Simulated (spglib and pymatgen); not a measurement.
```cif
data_C4Cl16O8Sb4
_chemical_formula_sum 'Sb4 C4 Cl16 O8'
_space_group_name_H-M_alt 'P-1'
_space_group_IT_number 2
_space_group_name_Hall '-P 1'
_cell_length_a 7.12470
_cell_length_b 7.43325
_cell_length_c 16.68277
_cell_angle_alpha 80.049
_cell_angle_beta 84.220
_cell_angle_gamma 82.956
loop_
_atom_site_label
_atom_site_type_symbol
_atom_site_symmetry_multiplicity
_atom_site_Wyckoff_symbol
_atom_site_fract_x
_atom_site_fract_y
_atom_site_fract_z
_atom_site_occupancy
Sb1 Sb 2 i 0.33680 0.27060 0.37500 1
Sb2 Sb 2 i 0.21770 0.24370 0.88630 1
C1 C 2 i 0.08510 0.92450 0.00070 1
C2 C 2 i 0.44280 0.05010 0.53310 1
Cl1 Cl 2 i 0.12410 0.53010 0.38930 1
Cl2 Cl 2 i 0.47070 0.80420 0.17050 1
Cl3 Cl 2 i 0.31050 0.32600 0.00550 1
Cl4 Cl 2 i 0.09570 0.07380 0.38610 1
Cl5 Cl 2 i 0.38960 0.28540 0.23410 1
Cl6 Cl 2 i 0.09110 0.11330 0.78690 1
Cl7 Cl 2 i 0.12010 0.54540 0.82920 1
Cl8 Cl 2 i 0.60430 0.41820 0.38730 1
O1 O 2 i 0.76580 0.03780 0.04390 1
O2 O 2 i 0.53340 0.01580 0.39300 1
O3 O 2 i 0.06440 0.77240 0.04640 1
O4 O 2 i 0.33220 0.19180 0.50930 1
```

### Question
Compute the powder pattern for Cu Kα radiation (λ = 1.54184 Å).

### Answer
Simulated powder pattern, Cu Kα, λ = 1.54184 Å (kinematic, ideal powder, no thermal factors, no anomalous dispersion; the 30 strongest lines at most, above 1 %, up to 2θ = 90°):

```tsv
2θ (°)	I/Imax (%)	hkl
13.27	12	(101)
14.08	7.9	(-1 0 1)
14.91	100	(012)
15.91	59	(102)
16.54	50	(110)
17.26	47	(-1 0 2)
17.57	51	(0 -1 2)
18.33	6.2	(1 1 -1)
18.44	50	(1 -1 0)
18.95	6.1	(-1 1 1)
21.71	24	(004)
24.46	11	(020)
24.86	14	(114)
25.93	11	(0 -2 1)
26.30	12	(-2 0 1)
27.23	12	(005)
28.38	7.8	(-2 0 2)
31.89	16	(1 -2 2)
33.13	9.7	(016)
33.24	13	(222)
33.70	6.1	(1 2 -3)+(025)
34.25	7.7	(106)
37.38	7.8	(2 -2 0)
38.22	7.2	(126)
39.48	5.8	(216)
40.15	7.2	(3 1 -1)
40.60	9.8	(1 -3 0)
42.96	7.2	(321)
44.24	6.2	(008)
49.56	6.1	(142)
```

Coordinates from mp-558165 of the Materials Project (computed, not measured). By spglib and pymatgen, symprec 0.01 Å.
